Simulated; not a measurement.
**Input and output of a self-consistent single point for VP (F-43m, 2 atoms in the cell) (unnamed code)**

Method: PBE (plane waves, PAW; the unnamed code).

Input as run:

Input for the unnamed code:
```yaml
crystal:
  lattice:
    - [0.000000, 2.764969, 2.764969]
    - [2.764969, 0.000000, 2.764969]
    - [2.764969, 2.764969, 0.000000]
  atoms:
    - { symbol: P, position: [0.250000, 0.250000, 0.250000] }
    - { symbol: V, position: [0.000000, 0.000000, 0.000000], spin: 2.0 }
basis:
  ecutwfc: 420.0 eV
kpoints:
  mp_grid: { grid: [8, 8, 8] }
hamiltonian:
  xc: pbe
  pseudopotentials: { kind: paw }
magnetization:
  spin_polarized: true
scf:
  occupations: { method: fermi_dirac, width: 0.1 eV }
output:
  forces: true
  eigenvalues: true
  stress: true
```

Output, abridged:

```
WARN dft: RAYON_NUM_THREADS=1 ignored (pool sized by the plan → 1); use --threads N
Pseudopotentials: kind: paw
Pseudopotential: P, paw, valence charge 5
Pseudopotential: V, paw, valence charge 13
Crystal: 2 atoms, lattice volume = 42.277 Å³
Basis set: ecut = 420 eV, 869 PW (Γ), exchange–correlation on 54×54×54 points (8 copies of the dense FFT grid, shifted against one another)
Bands: 14, of which v1, the nominal top of the filled ones, is band 9 counted from 1 (8 counted from 0)
Symmetry: 24 space group operations
Space group: F-43m (ITA 216), of the structure as read, at distance tolerance 3.5e-5 Å
Magnetic group: BNS 216.74 (UNI 1576), of the structure as read, at distance tolerance 3.5e-5 Å
k-points: 29 of 512 (time reversal used)
Initial density: superposition of atomic densities (chi_scale 0.1, normalization cell)
Starting moments: Σ|m| = 2 μB on 1 of 2 sites
Initial wavefunctions: pseudopotential atomic-orbital guess
Eigensolver: davidson
Functional: x = pbe(κ = 0.804, μ = 0.2195149727645171), c = pbe(β = 0.06672455060314922)
SCF iter   1: F=—  HF=-3668.668252 eV  |F-HF|=—  |Δ(HF+E_count)|=         —  Δρ=4.13e-2 (↑4.13e-2 ↓2.43e-2)  dr2=1.85e0  dr2_m=1.32e-1  M=1.601 μB ∫|m|=1.725 μB  β_m=0.30  ethr=3.10e-3  ⟨swp⟩=5.5  Hψ=4334  notcnv=0
Mixer restart at iter 1: flushing history
all-band conjugate gradients solve this SCF's bands
preconditioner: auto → Kerker (q_TF=auto, 2.366 Å⁻¹)
spin=Collinear: Kerker preconditioning applied to the charge; magnetization (m = ρ↑ − ρ↓) channel mixes plain (no charge-response kernel on spin).
SCF iter   2: F=—  HF=-3668.119605 eV  |F-HF|=—  |Δ(HF+E_count)|=   5.49e-1  Δρ=1.82e-2 (↑1.64e-2 ↓1.82e-2)  dr2=5.82e-1  dr2_m=1.69e-2  M=1.817 μB ∫|m|=1.997 μB  β_m=0.40  ethr=3.10e-3  ⟨swp⟩=2.6  Hψ=1621  notcnv=0
SCF iter   3: F=—  HF=-3668.099324 eV  |F-HF|=—  |Δ(HF+E_count)|=   2.03e-2  Δρ=1.48e-2 (↑1.48e-2 ↓1.01e-2)  dr2=2.16e-1  dr2_m=2.12e-2  M=1.923 μB ∫|m|=2.172 μB  β_m=0.70  ethr=3.10e-3  ⟨swp⟩=2.0  Hψ=1053  notcnv=0
SCF iter   4: F=—  HF=-3668.257608 eV  |F-HF|=—  |Δ(HF+E_count)|=         —  Δρ=6.24e-3 (↑6.24e-3 ↓3.30e-3)  dr2=4.63e-2  dr2_m=3.86e-3  M=1.937 μB ∫|m|=2.241 μB  β_m=0.70  ethr=1.20e-3  ⟨swp⟩=3.2  Hψ=1786  notcnv=0
Mixer restart at iter 4: flushing history
SCF iter   5: F=—  HF=-3668.261208 eV  |F-HF|=—  |Δ(HF+E_count)|=   3.60e-3  Δρ=2.42e-3 (↑2.42e-3 ↓2.19e-3)  dr2=1.38e-2  dr2_m=1.71e-4  M=1.938 μB ∫|m|=2.244 μB  β_m=0.85  ethr=2.57e-4  ⟨swp⟩=2.3  Hψ=1250  notcnv=0
SCF iter   6: F=—  HF=-3668.261084 eV  |F-HF|=—  |Δ(HF+E_count)|=   1.24e-4  Δρ=1.82e-3 (↑1.82e-3 ↓9.64e-4)  dr2=4.29e-3  dr2_m=2.55e-4  M=1.949 μB ∫|m|=2.261 μB  β_m=0.84  ethr=7.67e-5  ⟨swp⟩=2.6  Hψ=1464  notcnv=0
SCF iter   7: F=—  HF=-3668.260987 eV  |F-HF|=—  |Δ(HF+E_count)|=   9.69e-5  Δρ=9.28e-4 (↑9.28e-4 ↓3.38e-4)  dr2=6.51e-4  dr2_m=5.89e-5  M=1.946 μB ∫|m|=2.256 μB  β_m=0.92  ethr=2.38e-5  ⟨swp⟩=2.4  Hψ=1322  notcnv=0
SCF iter   8: F=—  HF=-3668.261144 eV  |F-HF|=—  |Δ(HF+E_count)|=   1.57e-4  Δρ=3.76e-4 (↑3.76e-4 ↓1.35e-4)  dr2=1.24e-4  dr2_m=7.48e-6  M=1.948 μB ∫|m|=2.260 μB  β_m=0.96  ethr=3.62e-6  ⟨swp⟩=2.9  Hψ=1545  notcnv=0
SCF iter   9: F=—  HF=-3668.261179 eV  |F-HF|=—  |Δ(HF+E_count)|=   3.54e-5  Δρ=1.92e-4 (↑1.92e-4 ↓6.33e-5)  dr2=3.34e-5  dr2_m=1.90e-6  M=1.948 μB ∫|m|=2.260 μB  β_m=0.98  ethr=6.88e-7  ⟨swp⟩=2.0  Hψ=968  notcnv=0
SCF iter  10: F=—  HF=-3668.261178 eV  |F-HF|=—  |Δ(HF+E_count)|=   7.90e-7  Δρ=3.77e-5 (↑3.77e-5 ↓1.23e-5)  dr2=1.24e-6  dr2_m=1.03e-7  M=1.948 μB ∫|m|=2.259 μB  β_m=0.99  ethr=1.86e-7  ⟨swp⟩=2.3  Hψ=1124  notcnv=0
SCF iter  11: F=—  HF=-3668.261178 eV  |F-HF|=—  |Δ(HF+E_count)|=   1.17e-7  Δρ=3.31e-6 (↑3.31e-6 ↓2.35e-6)  dr2=1.80e-8  dr2_m=5.64e-10  M=1.948 μB ∫|m|=2.259 μB  β_m=0.99  ethr=6.88e-9  ⟨swp⟩=2.5  Hψ=1304  notcnv=0
SCF iter  12: F=-3668.261178 eV  HF=-3668.261178 eV  |F-HF|=6.70e-9  |Δ(HF+E_count)|=   1.36e-8  Δρ=3.68e-6 (↑3.68e-6 ↓1.13e-6)  dr2=1.04e-8  dr2_m=8.27e-10  M=1.948 μB ∫|m|=2.259 μB  ethr=1.00e-10  ⟨swp⟩=3.0  Hψ=3637  notcnv=0
SCF 1 converged in 12 iterations: F = -3668.261178 eV  dr2 = 1.04e-8
SCF converged after 12 iterations
Magnetization: 1.9478 μB (9.9739 up, 8.0261 down)
Absolute magnetization: 2.2596 μB (∫|ρ↑−ρ↓|, with the PAW one-centre terms)
Spin contamination: 0.0496 ħ² per cell (⟨S²⟩ above its minimum at these occupations)
Per-site moments (μB) at R_I (Å): [(-0.12408305683768056, 0.9877450253040378), (1.6868655156584258, 0.9877450253040378)]
Free energy (F): -3668.261178 eV
Harris-Foulkes:  -3668.261178 eV  (|F-HF|=6.70e-9)
Internal energy: -3668.198754 eV  (E = F + TS)
E sigma→0 (E₀):  -3668.229966 eV
Entropy (-TS):   -0.062424 eV (-31.212 meV/atom)
Fermi energy:    7.571049 eV
--- Per-component energies (eV) ---
  E_band       = -254.671842
  E_kinetic    = 403.228366
  E_local      = -1572.510207  (includes V_loc(G=0)·N_el)
  E_nonlocal   = -8.369683
  E_hartree    = 677.022703
  E_xc         = -189.854174
  E_vxc        = -223.207521  (∫ρ·V_xc dr)
  E_paw        = -1683.927338  (= ΣΔE_a)
  E_vpaw       = -207.853947  (= ΣTr[D̂ρ^β])
  E_aug_tail   = 0.000275  (compensation charges beyond the density's cutoff)
  E_ewald      = -1293.788695
  E_smearing   = -0.062424  (= −TS)
  E_closure    = -0.000000  (closes the sum)
  Σ components = -3668.261178   (vs F -3668.261178, Δ=0.00e0)
--- Forces (eV/Å), atoms counted from 1 ---
  atom   1  P      0.00000000    -0.00000000    -0.00000000
  atom   2  V      0.00000000    -0.00000000     0.00000000
  max |Σ_I F_I| component: 3.98e-16 eV/Å
--- Stress (GPa, compression-positive) ---
       -3.731270      -0.000000      -0.000000
        0.000000      -3.731270      -0.000000
       -0.000000       0.000000      -3.731270
  P = ⅓ Tr σ = -3.7313 GPa (-37.313 kbar)
  The stress holds the Pulay correction. Without it, at fixed plane waves, as pw.x and ABINIT print it: P = -3.7618 GPa
--- Band table (eV; the first three rows and the last of 58) ---
  k-point 0 ↑: bands = ["-57.2746", "-31.1318", "-31.1318", "-31.1318", "-3.2926", "4.9025", "4.9025", "4.9025", "7.0907", "7.0907", "11.4253", "11.9144", "11.9144", "11.9144"]
  k-point 1 ↑: bands = ["-57.2745", "-31.1345", "-31.1322", "-31.1322", "-3.1476", "4.6668", "4.9545", "4.9545", "7.0700", "7.0700", "10.7309", "11.6546", "11.6546", "12.2380"]
  k-point 2 ↑: bands = ["-57.2741", "-31.1409", "-31.1332", "-31.1332", "-2.7646", "4.1411", "5.0601", "5.0601", "7.0884", "7.0884", "9.3478", "11.0741", "11.0741", "12.8096"]
  k-point 28 ↓: bands = ["-55.4327", "-29.3235", "-29.3190", "-29.3148", "-1.7930", "4.4536", "4.8296", "5.8195", "7.6849", "8.6508", "9.6041", "9.8104", "10.7598", "14.9606"]
```

The run converged in 12 iterations.

The starting cell was generated: these elements placed on a structure prototype, without a prior relaxation; it need not be a known phase or ordering of this composition. With one magnetic atom in the cell only a parallel order is possible. With a pressure of about -4 GPa the cell is away from its equilibrium volume at this level. The unnamed code's pressure includes its estimate of the finite-basis (Pulay) stress.
